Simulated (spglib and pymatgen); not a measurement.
# RbCr3S5: one structure

```
RbCr3S5
1.0
    9.78880    -1.76651     0.00000
    9.78880     1.76651     0.00000
   -6.63167     0.00000    10.26317
Rb Cr S
2 6 10
Direct
  0.74600   0.74600   0.83280
  0.25400   0.25400   0.16720
  0.01790   0.01790   0.77100
  0.98210   0.98210   0.22900
  0.16480   0.16480   0.38940
  0.83520   0.83520   0.61060
  0.50000   0.50000   0.00000
  0.50000   0.50000   0.50000
  0.59220   0.59220   0.91960
  0.40780   0.40780   0.08040
  0.57460   0.57460   0.39170
  0.42540   0.42540   0.60830
  0.92690   0.92690   0.84810
  0.07310   0.07310   0.15190
  0.08030   0.08030   0.65090
  0.91970   0.91970   0.34910
  0.74310   0.74310   0.38360
  0.25690   0.25690   0.61640
```

Task: Compute the reciprocal basis b1, b2, b3 (a_i·b_j = 2π δ_ij).

Result: rows in 1/Å:
```
 0.3209  -1.7784   0.2074
 0.3209   1.7784   0.2074
 0.0000   0.0000   0.6122
```

Zone volume 0.6988 Å⁻³.

Task: Reduce the Γ-centred 8×8×4 Monkhorst–Pack mesh by symmetry and time reversal: how many points are left?

Result: 78 of 256.

Structure: Materials Project mp-616544, relaxed with DFT. Analysis: spglib and pymatgen, 0.01 Å.
